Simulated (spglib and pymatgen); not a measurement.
**Zr5Ge3 structure problem**

Space group P6₃/mcm (No. 193); a = b = 8.077 Å, c = 5.620 Å, α = β = 90.00°, γ = 120.00°

| atom | site | symmetry | x | y | z |
|---|---|---|---|---|---|
| Zr | 6g | m2m | 0.2541 | 0.2541 | 0.7500 |
| Zr | 4d | 3.2 | 0.3333 | 0.6667 | 0.0000 |
| Ge | 6g | m2m | 0.3881 | 0.3881 | 0.2500 |

Question: List the spots of the zero-order Laue zone for the beam along [111].

Answer: one of each Friedel pair, out to 0.61 1/Å (kinematic intensities, thin crystal, no double diffraction; above 0.5 % of the strongest):

| hkl | g (1/Å) | d (Å) | I (%) |
|---|---|---|---|
| 1 -1 0 | 0.143 | 6.995 | 3.1 |
| 2 -2 0 | 0.286 | 3.498 | 10 |
| 2 -1 -1 | 0.305 | 3.280 | 1.4 |
| 1 -2 1 | 0.305 | 3.280 | 1.4 |
| 3 -2 -1 | 0.418 | 2.392 | 39 |
| 2 -3 1 | 0.418 | 2.392 | 39 |
| 3 -3 0 | 0.429 | 2.332 | 100 |
| 1 1 -2 | 0.434 | 2.307 | 74 |
| 2 0 -2 | 0.457 | 2.191 | 4.1 |
| 0 2 -2 | 0.457 | 2.191 | 4.1 |
| 4 -3 -1 | 0.545 | 1.834 | 6.3 |
| 3 -4 1 | 0.545 | 1.834 | 6.3 |
| 4 -4 0 | 0.572 | 1.749 | 4.4 |
| 4 -2 -2 | 0.610 | 1.640 | 27 |
| 2 -4 2 | 0.610 | 1.640 | 27 |

Structure: Materials Project mp-17706, relaxed with DFT. Analysis: spglib and pymatgen, 0.01 Å.
